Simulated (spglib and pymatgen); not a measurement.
Space group P-62m (No. 189); a = b = 6.652 Å, c = 3.870 Å, α = β = 90.00°, γ = 120.00°

```
atom  site  symmetry       x       y       z
----  ----  --------  ------  ------  ------
Sc      3f       m2m  0.0000  0.5842  0.0000
Mn      3g       m2m  0.7591  0.7591  0.5000
Si      1a      -62m  0.0000  0.0000  0.0000
Si      2d      -6..  0.3333  0.6667  0.5000
```

### Question
Do the factor-group analysis of the Γ-point phonons.

### Answer
Point group -6m2, 9 atoms in the primitive cell, 27 modes. Γ = 2A1' + 2A2' + 7E' + A1'' + 4A2'' + 2E''. Acoustic: E' + A2''. IR active: 6E' + 3A2''. Raman active: 2A1' + 6E' + 2E''. Silent: 2A2' + A1''. (Labels as in phonopy's character tables, standard setting.)

Structure: Materials Project mp-9550, relaxed with DFT. (spglib and pymatgen; tolerance 0.01 Å.)
